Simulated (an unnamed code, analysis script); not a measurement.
# Fe2As: how near to magnetism, part 2 of 2

Is Fe2As magnetic, nearly magnetic or plainly paramagnetic? E(M) and M(B) tell.

unnamed code; PBE, PAW set soft_2.

So far. Step 3 (Mesh refined): The run ends ferromagnetic, with a net moment of 6.61 μB a cell, against 6.62 μB on the first mesh. Step 4 (The non-magnetic reference): The free collinear run lies 959 meV below it.

The database entry behind the starting cell is an old determination (1935), so it need not match the best structure at ambient conditions.

## Step 6: Total moment fixed at 0.954 μB

Level of this step: unnamed-code DFT, collinear, total moment fixed by two Fermi levels; PBE, PAW default (unnamed code).

Two Fermi levels, one a spin, hold the total moment exactly, which reaches states that a free run would leave.

input.yaml

```yaml
crystal:
  lattice:
    - [3.627, 0.0, 0.0]
    - [0.0, 3.627, 0.0]
    - [0.0, 0.0, 5.973]
  atoms:
    - { symbol: Fe, position: [0.0, 0.0, 0.0], spin: 0.2385 }
    - { symbol: Fe, position: [0.5, 0.5, 0.0], spin: 0.2385 }
    - { symbol: Fe, position: [0.0, 0.5, 0.33], spin: 0.2385 }
    - { symbol: Fe, position: [0.5, 0.0, 0.67], spin: 0.2385 }
    - { symbol: As, position: [0.0, 0.5, 0.735] }
    - { symbol: As, position: [0.5, 0.0, 0.265] }
magnetization:
  spin_polarized: true
  initial_magnetization: 0.954
  spin_locking: { lock_magnetization: hard }
kpoints:
  mp_grid: { grid: [11, 11, 7] }
hamiltonian:
  xc: pbe
scf:
  occupations: { method: fermi_dirac, width: 0.05 }
  max_iter: 120
  convergence: { dr2_threshold: 1.0e-08 }
basis:
  ecutwfc: 420.0
```

The run is started by

```console
$ dft run input.yaml --threads 1 --pin off --max-ram 2560MiB --backend cpu --events-out ev --progress --plain --runs-dir out
```

Numbers of over 12 decimals in the logs are rounded to 6 here.

Log:

```text
[...]
Crystal: 6 atoms, lattice volume = 78.576 Å³
Basis set: ecut = 420 eV, 1523 PW (Γ)
Bands: 57, of which v1, the nominal top of the filled ones, is band 47 counted from 1 (46 counted from 0)
Symmetry: 16 space group operations
[...]
k-points: 84 of 847
[...]
Starting moments: Σ|m| = 0.954 μB on 4 of 6 sites
[...]
SCF iter  17: F=-27634.197912 eV  HF=-27634.197912 eV  |F-HF|=6.04e-10  |Δ(HF+E_count)|=  2.91e-11  Δρ=4.12e-7 (↑3.81e-7 ↓4.12e-7)  dr2=6.22e-10  dr2_m=3.21e-12  M=0.954 μB ∫|m|=8.041 μB  ethr=1.00e-12  ⟨swp⟩=1.2  Hψ=22585  notcnv=0
SCF 1 converged in 17 iterations: F = -27634.197912 eV  dr2 = 6.22e-10
[...]
SCF converged after 17 iterations
Stability checked in part: among states of this total moment the steps that led to this state did not find it unstable. No probe was made; neither looks for a lower state of another moment (fixed_total_moment; see scf.lower_state_search)
Magnetization: 0.9540 μB (47.4770 up, 46.5230 down)
Absolute magnetization: 8.0446 μB (∫|ρ↑−ρ↓|, with the PAW one-centre terms)
[...]
Per-site moments (μB) at R_I (Å): [(-1.640631, 0.992933), (-1.640631, 0.992933), (2.116373, 0.9978643125), (2.116373, 0.997864), (0.015223, 0.992933), (0.015223, 0.992933)]
Free energy (F): -27634.197912 eV
[...]
Internal energy: -27634.147044 eV  (E = F + TS)
E sigma→0 (E₀):  -27634.172478 eV
Entropy (-TS):   -0.050867 eV (-8.478 meV/atom)
Fermi energy:    17.344218 (↑ 17.190887, ↓ 17.497550) eV
[...]
```

It took 86 s on 1 thread of Arm Neoverse V1, shared host; peak memory 0.77 GiB.

The energy is -629 meV from the state without spin, and the largest site carries 2.12 μB, while atom no. 1 (Fe) stands against the total with -1.6 μB.

## Step 7: Total moment fixed at 1.909 μB

input.yaml, the sections that differ from step 6:

```yaml
crystal:
  lattice:
    - [3.627, 0.0, 0.0]
    - [0.0, 3.627, 0.0]
    - [0.0, 0.0, 5.973]
  atoms:
    - { symbol: Fe, position: [0.0, 0.0, 0.0], spin: 0.4774 }
    - { symbol: Fe, position: [0.5, 0.5, 0.0], spin: 0.4772 }
    - { symbol: Fe, position: [0.0, 0.5, 0.33], spin: 0.4772 }
    - { symbol: Fe, position: [0.5, 0.0, 0.67], spin: 0.4772 }
    - { symbol: As, position: [0.0, 0.5, 0.735] }
    - { symbol: As, position: [0.5, 0.0, 0.265] }
magnetization:
  spin_polarized: true
  initial_magnetization: 1.909
  spin_locking: { lock_magnetization: hard }
# kpoints, hamiltonian, scf, basis: as in step 6
```

Log:

```text
[...]
Crystal: 6 atoms, lattice volume = 78.576 Å³
Basis set: ecut = 420 eV, 1523 PW (Γ)
Bands: 58, of which v1, the nominal top of the filled ones, is band 47 counted from 1 (46 counted from 0)
Symmetry: 8 space group operations
[...]
k-points: 84 of 847 (time reversal used)
[...]
Starting moments: Σ|m| = 1.909 μB on 4 of 6 sites
[...]
Per-site moments (μB) at R_I (Å): [(-1.281039, 0.992933), (-1.281029, 0.992933), (2.235631, 0.9978643125), (2.235631, 0.997864), (0.012920, 0.992933), (0.012920, 0.992933)]
Free energy (F): -27634.313997 eV
[...]
Internal energy: -27634.270318 eV  (E = F + TS)
E sigma→0 (E₀):  -27634.292157 eV
Entropy (-TS):   -0.043679 eV (-7.280 meV/atom)
Fermi energy:    17.319005 (↑ 17.235691, ↓ 17.402319) eV
[...]
[key lines of the parts left out:]
SCF converged after 17 iterations
Magnetization: 1.9090 μB (47.9545 up, 46.0455 down)
```

It took 2.6 min on 1 thread; peak memory 0.72 GiB.

The energy is -745 meV from the state without spin, and the largest site carries 2.24 μB, while atom no. 1 (Fe) stands against the total with -1.3 μB.

## Step 8: Total moment fixed at 4.772 μB

input.yaml, the sections that differ from step 7:

```yaml
crystal:
  lattice:
    - [3.627, 0.0, 0.0]
    - [0.0, 3.627, 0.0]
    - [0.0, 0.0, 5.973]
  atoms:
    - { symbol: Fe, position: [0.0, 0.0, 0.0], spin: 1.193 }
    - { symbol: Fe, position: [0.5, 0.5, 0.0], spin: 1.193 }
    - { symbol: Fe, position: [0.0, 0.5, 0.33], spin: 1.193 }
    - { symbol: Fe, position: [0.5, 0.0, 0.67], spin: 1.193 }
    - { symbol: As, position: [0.0, 0.5, 0.735] }
    - { symbol: As, position: [0.5, 0.0, 0.265] }
magnetization:
  spin_polarized: true
  initial_magnetization: 4.772
  spin_locking: { lock_magnetization: hard }
# kpoints, hamiltonian, scf, basis: as in step 7
```

Log:

```text
[...]
Crystal: 6 atoms, lattice volume = 78.576 Å³
Basis set: ecut = 420 eV, 1523 PW (Γ)
Bands: 60, of which v1, the nominal top of the filled ones, is band 47 counted from 1 (46 counted from 0)
Symmetry: 16 space group operations
[...]
k-points: 84 of 847
[...]
Starting moments: Σ|m| = 4.772 μB on 4 of 6 sites
[...]
Per-site moments (μB) at R_I (Å): [(-0.086098, 0.992933), (-0.086098, 0.992933), (2.486153, 0.9978643125), (2.486153, 0.997864), (-0.00811731, 0.992933), (-0.00811731, 0.992933)]
Free energy (F): -27634.363214 eV
[...]
Internal energy: -27634.287979 eV  (E = F + TS)
E sigma→0 (E₀):  -27634.325596 eV
Entropy (-TS):   -0.075235 eV (-12.539 meV/atom)
Fermi energy:    17.225401 (↑ 17.187564, ↓ 17.263238) eV
[...]
[key lines of the parts left out:]
SCF converged after 16 iterations
Magnetization: 4.7720 μB (49.3860 up, 44.6140 down)
```

The job ended after 86 s (1 thread; peak memory 0.8 GiB).

The energy is -794 meV from the state without spin, and the largest site carries 2.49 μB.

## Step 9: Total moment fixed at 8.589 μB

input.yaml, the sections that differ from step 8:

```yaml
crystal:
  lattice:
    - [3.627, 0.0, 0.0]
    - [0.0, 3.627, 0.0]
    - [0.0, 0.0, 5.973]
  atoms:
    - { symbol: Fe, position: [0.0, 0.0, 0.0], spin: 2.1474 }
    - { symbol: Fe, position: [0.5, 0.5, 0.0], spin: 2.1472 }
    - { symbol: Fe, position: [0.0, 0.5, 0.33], spin: 2.1472 }
    - { symbol: Fe, position: [0.5, 0.0, 0.67], spin: 2.1472 }
    - { symbol: As, position: [0.0, 0.5, 0.735] }
    - { symbol: As, position: [0.5, 0.0, 0.265] }
magnetization:
  spin_polarized: true
  initial_magnetization: 8.589
  spin_locking: { lock_magnetization: hard }
# kpoints, hamiltonian, scf, basis: as in step 8
```

Log:

```text
[...]
Crystal: 6 atoms, lattice volume = 78.576 Å³
Basis set: ecut = 420 eV, 1523 PW (Γ)
Bands: 62, of which v1, the nominal top of the filled ones, is band 47 counted from 1 (46 counted from 0)
Symmetry: 8 space group operations
[...]
k-points: 84 of 847 (time reversal used)
[...]
Starting moments: Σ|m| = 8.589 μB on 4 of 6 sites
[...]
Per-site moments (μB) at R_I (Å): [(1.763130, 0.992933), (1.763136, 0.992933), (2.543595, 0.9978643125), (2.543595, 0.997864), (-0.038263, 0.992933), (-0.038263, 0.992933)]
Free energy (F): -27634.362308 eV
[...]
Internal energy: -27634.296266 eV  (E = F + TS)
E sigma→0 (E₀):  -27634.329287 eV
Entropy (-TS):   -0.066042 eV (-11.007 meV/atom)
Fermi energy:    17.458201 (↑ 17.573859, ↓ 17.342542) eV
[...]
[key lines of the parts left out:]
SCF converged after 18 iterations
Magnetization: 8.5890 μB (51.2945 up, 42.7055 down)
```

Run time: 2.9 min. Hardware: 1 thread; peak memory 0.75 GiB.

The energy is -793 meV from the state without spin, and the largest site carries 2.54 μB.

The other 5 runs of this kind were made alike; their results stand in the table below.

## Step 10: No field, tight threshold

A field gives a second route to the same curve. A thousand tesla shift each spin by 58 meV, and the threshold is tightened so that small induced moments are resolved.

input.yaml

```yaml
crystal:
  lattice:
    - [3.627, 0.0, 0.0]
    - [0.0, 3.627, 0.0]
    - [0.0, 0.0, 5.973]
  atoms:
    - { symbol: Fe, position: [0.0, 0.0, 0.0], spin: 1.05 }
    - { symbol: Fe, position: [0.5, 0.5, 0.0], spin: 1.05 }
    - { symbol: Fe, position: [0.0, 0.5, 0.33], spin: 2.33 }
    - { symbol: Fe, position: [0.5, 0.0, 0.67], spin: 2.33 }
    - { symbol: As, position: [0.0, 0.5, 0.735] }
    - { symbol: As, position: [0.5, 0.0, 0.265] }
magnetization:
  spin_polarized: true
kpoints:
  mp_grid: { grid: [11, 11, 7] }
hamiltonian:
  xc: pbe
scf:
  occupations: { method: fermi_dirac, width: 0.05 }
  max_iter: 120
  convergence: { dr2_threshold: 1.0e-10 }
basis:
  ecutwfc: 420.0
```

Log:

```text
[...]
Crystal: 6 atoms, lattice volume = 78.576 Å³
Basis set: ecut = 420 eV, 1523 PW (Γ)
Bands: 61, of which v1, the nominal top of the filled ones, is band 47 counted from 1 (46 counted from 0)
Symmetry: 16 space group operations
[...]
k-points: 84 of 847
[...]
Starting moments: Σ|m| = 6.76 μB on 4 of 6 sites
[...]
Per-site moments (μB) at R_I (Å): [(1.045660, 0.992933), (1.045660, 0.992933), (2.334302, 0.9978643125), (2.334302, 0.997864), (-0.053065, 0.992933), (-0.053065, 0.992933)]
Free energy (F): -27634.528353 eV
[...]
Internal energy: -27634.472633 eV  (E = F + TS)
E sigma→0 (E₀):  -27634.500493 eV
Entropy (-TS):   -0.055720 eV (-9.287 meV/atom)
Fermi energy:    17.314376 eV
[...]
[key lines of the parts left out:]
SCF converged after 23 iterations
Magnetization: 6.6070 μB (50.3035 up, 43.6965 down)
```

Wall time 1.9 min (1 thread); peak memory 0.84 GiB.

The net moment is 6.61 μB a cell.

## Step 11: Field of 1500 T

Edit input.yaml of step 10 so:

```diff
@@ -14,2 +14,3 @@
   spin_polarized: true
+  magnetic_field: 1500.0
 kpoints:
```

Log:

```text
[...]
Crystal: 6 atoms, lattice volume = 78.576 Å³
Basis set: ecut = 420 eV, 1523 PW (Γ)
Bands: 61, of which v1, the nominal top of the filled ones, is band 47 counted from 1 (46 counted from 0)
Symmetry: 16 space group operations
[...]
k-points: 84 of 847
[...]
Starting moments: Σ|m| = 6.76 μB on 4 of 6 sites
[...]
Per-site moments (μB) at R_I (Å): [(1.285262, 0.992933), (1.285262, 0.992933), (2.456931, 0.9978643125), (2.456931, 0.997864), (-0.047230, 0.992933), (-0.047230, 0.992933)]
Free energy (F): -27635.125884 eV
[...]
Internal energy: -27635.060865 eV  (E = F + TS)
E sigma→0 (E₀):  -27635.093375 eV
Entropy (-TS):   -0.065019 eV (-10.836 meV/atom)
Fermi energy:    17.413917 eV
[...]
[key lines of the parts left out:]
SCF converged after 22 iterations
Magnetization: 7.3893 μB (50.6946 up, 43.3054 down)
```

Elapsed: 91 s, on 1 thread; peak memory 0.79 GiB.

The net moment is 7.39 μB a cell.

2 more runs differ from these in the same keys alone and are tabled below.

## Step 12: Analysis

Table of energy less the state without spin by total moment:

| total moment (μB/cell) | energy less the state without spin (meV/cell) |
| --- | --- |
| 0.00 | 0 |
| 0.95 | -629 |
| 1.91 | -745 |
| 2.86 | -784 |
| 3.82 | -788 |
| 4.77 | -794 |
| 5.73 | -878 |
| 6.68 | -959 |
| 7.63 | -892 |
| 8.59 | -793 |

The field that holds a moment is half the difference of the two Fermi levels over μB.

Table of field that holds the moment by total moment:

| total moment (μB/cell) | field that holds the moment (T) |
| --- | --- |
| 0.95 | -2649 |
| 1.91 | -1439 |
| 2.86 | -261 |
| 3.82 | 56.1 |
| 4.77 | -654 |
| 5.73 | -2450 |
| 6.68 | 273 |
| 7.63 | 1669 |
| 8.59 | 1998 |

Site moments:

| total (μB) | Fe no. 1 (μB) | Fe no. 2 (μB) | Fe no. 3 (μB) | Fe no. 4 (μB) | As no. 5 (μB) | As no. 6 (μB) |
| --- | --- | --- | --- | --- | --- | --- |
| 0.954 | -1.641 | -1.641 | 2.116 | 2.116 | 0.0152 | 0.0152 |
| 1.909 | -1.281 | -1.281 | 2.236 | 2.236 | 0.0129 | 0.0129 |
| 2.863 | -0.9777 | -0.9777 | 2.395 | 2.395 | 0.014 | 0.014 |
| 3.817 | -0.6083 | -0.6083 | 2.501 | 2.501 | 0.0103 | 0.0103 |
| 4.772 | -0.0861 | -0.0861 | 2.486 | 2.486 | -0.0081 | -0.0081 |
| 5.726 | 0.6762 | 0.6762 | 2.267 | 2.267 | -0.046 | -0.046 |
| 6.68 | 1.065 | 1.065 | 2.348 | 2.348 | -0.0525 | -0.0525 |
| 7.635 | 1.374 | 1.374 | 2.483 | 2.483 | -0.0455 | -0.0455 |
| 8.589 | 1.763 | 1.763 | 2.544 | 2.544 | -0.0383 | -0.0383 |

Total moment against field:

| field (T) | total moment (μB/cell) |
| --- | --- |
| 0 | 6.61 |
| 300 | 6.69 |
| 600 | 6.77 |
| 1500 | 7.39 |

The curve does not join the state without spin smoothly (the slope dE/dM at the first moment does not lead to it, since local moments or a jump lie between), so that state is only the zero of energy, and no Stoner or Landau analysis is made.

## Step 13: What came out

```
state of the free run                              : ferromagnetic
net moment of the free run                         : 6.61 μB
energy of the free run from the state without spin : -959 meV a cell
lowest of the fixed moments tried                  : M = 6.68 μB, -959 meV
dM/dB between 0 and 300 T                          : 0.267 μB a cell per 1000 T
```

In words: At this level the system is magnetic: the free run keeps 2.33 μB on the largest site. No other order was typed. Among the fixed moments, E(M) falls 959 meV below the state without spin and is lowest near 6.68 μB on this grid. The field acts on spins alone. The 13 fixed-moment and field runs took 27 min of wall time, added up. Energies are free energies at a smearing of 0.05 eV, and with partly filled levels differences shift, at times strongly, as the smearing goes to zero.

[Logs and program files are shortened in this print: banners, set-up blocks, solver, clock and traceback lines can be left out without a mark of their own.]

[Logs are printed without paths, hosts, clocks, repeated set-up lines and the standing remarks that a program may print on its own settings, such as how far it seeks lower states.]

[Hosts, paths, dates, database ids (printed as entryN), source tags and the programs' standing remarks are cut or masked in the printed files.]
